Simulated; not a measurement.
SiC (zinc blende; 3C polytype), cell Si32C32, begun in the crystal structure [in the run: it stayed crystalline; mean temperature 320 K (target 300 K)]; MD at a mean temperature of 320 K and a mean pressure of 0.1 GPa, 2.6 ps sampled (in preparation the cell's shape was held), k-points: Γ only, no spin polarisation or spin-orbit coupling.

Prepared at the same level. Nuclei are classical, so zero-point motion is missing. On the run's last frame a denser k-mesh moved the forces by 0.029 eV/Å rms, the static pressure by -0.23 GPa and the free energy by -63 meV/atom, which is about how far such values are converged. Warnings of the run: stress scf threshold loose, symmetry auto disabled.

**Question.** What first peak of g(C-Si); density; Si-C-Si angle; first peak of g(C-C); Kohn-Sham gap at the supercell's Γ point, along the run does PBE run with an electronic-structure code give?

**Answer.** 
* **first peak of g(C-Si)**: 1.90 Å, height 16.4
* **density**: 3.15 g/cm³
* **Si-C-Si angle**: mean 109°, spread 3°, most frequent near 110°
* **first peak of g(C-C)**: 3.10 Å, height 14.1
* **Kohn-Sham gap at the supercell's Γ point, along the run**: mean 1.17 eV, spread 0.03, from 1.09 to 1.24 eV
